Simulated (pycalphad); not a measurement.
Source of the numbers: pycalphad with the COST 507 light-alloy database (1999); pressure 1 atm. The data set is of 1999 and partly superseded.

Q: How does the equilibrium phase assembly of Al-86.36Sn (wt.%) change on cooling from 1327 °C to 77 °C?

A: 
```tsv
T (°C)	phases above	phases below
551.5	LIQUID	FCC_A1 + LIQUID
229 ± 1	FCC_A1 + LIQUID	BCT_A5 + FCC_A1
```
Changes were sought between steps of 25 K, so a narrower field can be missed.

FCC_A1 is fcc; BCT_A5 is bct (Sn).
